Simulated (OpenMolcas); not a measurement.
System: Co(Br)(NMe2)(OH2)2, isolated, at a loosely converged GFN2-xTB geometry, the same for all spins.

```xyz
17

Co     0.0000     0.0000     0.0000
Br     0.8642     0.4443    -1.9916
N      0.4595    -0.6756     1.6672
C      0.5866     0.1023     2.8681
C      0.7973    -2.0515     1.9138
H     -0.0659    -0.2960     3.6599
H      1.6183     0.0767     3.2500
H      0.3104     1.1393     2.6848
H      1.8311    -2.1446     2.2787
H      0.1401    -2.4848     2.6843
H      0.7059    -2.6429     1.0022
O     -1.2748     1.9381     0.2499
H     -1.3856     2.1992    -0.6720
H     -0.8097     2.6540     0.6937
O     -1.8432    -1.2597    -0.4776
H     -2.1299    -1.7858     0.2736
H     -1.7016    -1.8432    -1.2301
```

Total charge 0.

Write the OpenMolcas input for a CASSCF on the 3d orbitals of Co, averaged over all states of the highest spin that this space holds, in ANO-RCC-VDZP on Co, N, O and ANO-RCC-VDZ on Br, C, H with RICD, no symmetry, and integrals for a later spin-orbit step. Starting orbitals come from a file.

Co2+ has 7 active electrons in 5 orbitals; the highest spin is the quartet, with 10 states.

```
&GATEWAY
Coord
17
Angstrom
Co     0.000000     0.000000     0.000000
Br     0.864200     0.444300    -1.991600
N      0.459500    -0.675600     1.667200
C      0.586600     0.102300     2.868100
C      0.797300    -2.051500     1.913800
H     -0.065900    -0.296000     3.659900
H      1.618300     0.076700     3.250000
H      0.310400     1.139300     2.684800
H      1.831100    -2.144600     2.278700
H      0.140100    -2.484800     2.684300
H      0.705900    -2.642900     1.002200
O     -1.274800     1.938100     0.249900
H     -1.385600     2.199200    -0.672000
H     -0.809700     2.654000     0.693700
O     -1.843200    -1.259700    -0.477600
H     -2.129900    -1.785800     0.273600
H     -1.701600    -1.843200    -1.230100
Basis = ANO-RCC-VDZP, Br.ANO-RCC-VDZ, C.ANO-RCC-VDZ, H.ANO-RCC-VDZ
Group = NoSym
NoMove
RICD
AMFI
AngMom = 0.0 0.0 0.0
&SEWARD
* start.h5: active orbitals start as Co1 3d, inactive ones as the lowest guess orbitals orthogonal to them
&RASSCF
FileOrb = start.h5
Spin = 4
NActEl = 7 0 0
Inactive = 50
RAS2 = 5
CIRoot = 10 10 1
Iter = 200 100
OrbListing = nothing
PrWf = 0.1
```

This input converged in 21 iterations.
